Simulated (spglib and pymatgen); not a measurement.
## Mg$_{6}$Ni$_{16}$Ge$_{7}$ in Fm-3m

Space group Fm-3m (No. 225); a = b = c = 11.433 Å, α = β = γ = 90.00°

```tsv
atom	site	symmetry	x	y	z
Mg	24e	4m.m	0.0000	0.0000	0.2940
Ni	32f	.3m	0.3306	0.3306	0.3306
Ni	32f	.3m	0.1187	0.1187	0.1187
Ge	4a	m-3m	0.0000	0.0000	0.0000
Ge	24d	m.mm	0.0000	0.2500	0.2500
```

Decompose the zone-centre vibrations into irreducible representations and say which are IR or Raman active.

Point group m-3m, 29 atoms in the primitive cell, 87 modes. Γ = 3A1g + 3Eg + 3T1g + 5T2g + 3A2u + 3Eu + 10T1u + 5T2u. Acoustic: T1u. IR active: 9T1u. Raman active: 3A1g + 3Eg + 5T2g. Silent: 3T1g + 3A2u + 3Eu + 5T2u. (Labels as in phonopy's character tables, standard setting.)

Coordinates from mp-21725 of the Materials Project (computed, not measured). Analysis: spglib and pymatgen, 0.01 Å.
